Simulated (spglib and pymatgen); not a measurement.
Input:

```yaml
crystal:
  lattice:
    - [0.00000, 5.07299, 5.13706]
    - [4.97257, 0.00000, 5.13706]
    - [4.97257, 5.07299, 0.00000]
  atoms:
    - { symbol: Ag, position: [0.49960, 0.99580, 0.50040] }
    - { symbol: Ag, position: [0.99580, 0.49960, 0.00420] }
    - { symbol: Ag, position: [0.49870, 0.49870, 0.00130] }
    - { symbol: Ag, position: [0.99870, 0.99870, 0.50130] }
    - { symbol: Ag, position: [0.50020, 0.00260, 0.99740] }
    - { symbol: Ag, position: [0.00260, 0.50020, 0.49980] }
    - { symbol: Hg, position: [0.00100, 0.00100, 0.99900] }
    - { symbol: N, position: [0.47270, 0.47270, 0.52730] }
    - { symbol: O, position: [0.57540, 0.14320, 0.14340] }
    - { symbol: O, position: [0.14320, 0.57540, 0.13800] }
    - { symbol: O, position: [0.86200, 0.85660, 0.85680] }
    - { symbol: O, position: [0.85660, 0.86200, 0.42460] }
    - { symbol: O, position: [0.13600, 0.14200, 0.14780] }
    - { symbol: O, position: [0.14200, 0.13600, 0.57420] }
    - { symbol: O, position: [0.42580, 0.85220, 0.85800] }
    - { symbol: O, position: [0.85220, 0.42580, 0.86400] }
    - { symbol: O, position: [0.42400, 0.64140, 0.35860] }
    - { symbol: O, position: [0.64140, 0.42400, 0.57600] }
    - { symbol: O, position: [0.34890, 0.34890, 0.65110] }
```

Question: Find the space group, the conventional cell and the occupied Wyckoff positions.

Answer: Orthorhombic, point group mm2, Pearson symbol oF76; the primitive cell holds 19 atoms. Sites, in one of the equivalent choices of origin:

Space group Fmm2 (No. 42); a = 9.945 Å, b = 10.146 Å, c = 10.274 Å, α = 90.00°, β = 90.00°, γ = 90.00°

```csv
atom,site,symmetry,x,y,z
Ag,8d,.m.,0.2481,0.0000,0.2523
Ag,8b,..2,0.2500,0.2500,0.0013
Ag,8c,m..,0.0000,0.2512,0.2486
Hg,4a,mm2,0.0000,0.0000,0.9990
N,4a,mm2,0.0000,0.0000,0.5273
O,16e,1,0.1433,0.1406,0.1407
O,16e,1,0.3551,0.1419,0.3610
O,8c,m..,0.0000,0.1087,0.4673
O,4a,mm2,0.0000,0.0000,0.6511
```

Structure: Materials Project mp-1229201, relaxed with DFT. (spglib and pymatgen; tolerance 0.01 Å.)
